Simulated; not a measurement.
Band structure of a sheet of SnGe (4 atoms in the cell).

```
CELL_PARAMETERS angstrom
      5.01995     0.00000     0.00000
      0.00000     5.01995     0.00000
      0.00000     0.00000    16.99579
ATOMIC_POSITIONS crystal
  Sn 0.50000 0.00000 0.58813
  Sn 0.00000 0.50000 0.41187
  Ge 0.00000 0.00000 0.50000
  Ge 0.50000 0.50000 0.50000
```

Computed with PBE (plane waves, PAW).

Settings: kpoints.mp_grid.grid = 5 5 1; hamiltonian.xc = pbe; hamiltonian.pseudopotentials = {kind: paw} (the program's default PAW files); scf.occupations.method = methfessel_paxton; scf.occupations.width = 0.272 eV; kpoints.band_path.path = [[0.5, 0.5, 0.0], [0.0, 0.0, 0.0], [0.0, 0.5, 0.0], [0.5, 0.5, 0.0]]; kpoints.band_path.npoints = 10.

The starting cell was generated: these elements placed on a structure prototype, without a prior relaxation; it need not be a known phase or ordering of this composition.

Levels in eV from the Fermi level, bands 25 to 32:
```csv
point,25,26,27,28,29,30,31,32
M,-1.70,-1.70,-1.42,-1.42,2.59,2.59,3.36,3.36
Γ,-2.66,-2.66,0.26,0.31,0.31,1.07,1.15,1.87
X,-1.41,-1.41,-0.96,-0.96,-0.12,-0.12,3.76,3.76
```

Bands cross the Fermi level along this path, so the cell is metallic at this level.

Keys are those of the program.
